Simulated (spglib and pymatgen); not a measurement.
Er$_{2}$Mg$_{3}$Ru: a form to analyse

A powder of Er$_{2}$Mg$_{3}$Ru is tetragonal.

Simulated powder pattern, Ag Kα, λ = 0.560885 Å (kinematic, ideal powder, no thermal factors, no anomalous dispersion; the 18 strongest lines at most, above 1 %, up to 2θ = 30°):

```csv
2θ (°),I/Imax (%)
2.57,100
9.58,6.4
9.92,4.2
10.30,3.3
12.32,33
13.56,17
13.81,9.7
14.08,17
16.08,6.8
17.06,3.9
19.23,6.7
19.40,3.8
20.63,2.8
22.67,3.7
22.90,12
23.91,7.7
24.82,4.2
25.17,3.7
```

Assign Miller indices and find the cell.

Centring P, a = 3.358 Å, b = 3.358 Å, c = 12.497 Å, α = 90.00°, β = 90.00°, γ = 90.00°. Lines: 2.57° (001), 9.58° (100), 9.92° (101), 10.30° (004), 12.32° (103), 13.56° (110), 13.81° (111), 14.08° (104), 16.08° (105), 17.06° (114), 19.23° (200), 19.40° (201), 20.63° (116), 22.67° (117), 22.90° (213), 23.91° (214), 24.82° (118), 25.17° (215). The structure behind the pattern has space group P4/mmm (No. 123); the lines alone need not fix it.

Coordinates from mp-1018684 of the Materials Project (computed, not measured). By spglib and pymatgen, symprec 0.01 Å.
